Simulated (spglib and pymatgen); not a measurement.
Er3P4Pd7 in C2/m

Space group C2/m (No. 12); a = 15.222 Å, b = 3.967 Å, c = 9.332 Å, α = 90.00°, β = 125.55°, γ = 90.00°

```
atom  site  symmetry       x       y       z
----  ----  --------  ------  ------  ------
Er      2d       2/m  0.0000  0.5000  0.5000
Er      4i         m  0.1802  0.0000  0.1758
P       4i         m  0.1059  0.5000  0.3188
P       4i         m  0.1585  0.0000  0.7510
Pd      4i         m  0.3321  0.0000  0.0790
Pd      4i         m  0.0098  0.0000  0.7846
Pd      2b       2/m  0.0000  0.5000  0.0000
Pd      4i         m  0.1959  0.0000  0.5311
```

Problem. How many optical modes are there at Γ, of which symmetry, and which show in IR and Raman spectra?

Solution. Point group 2/m, 14 atoms in the primitive cell, 42 modes. Γ = 12Ag + 6Bg + 8Au + 16Bu. Acoustic: Au + 2Bu. IR active: 7Au + 14Bu. Raman active: 12Ag + 6Bg. Silent: none. (Labels as in phonopy's character tables, standard setting.)

Structure: Materials Project mp-9149, relaxed with DFT. Worked out with spglib and pymatgen to 0.01 Å.
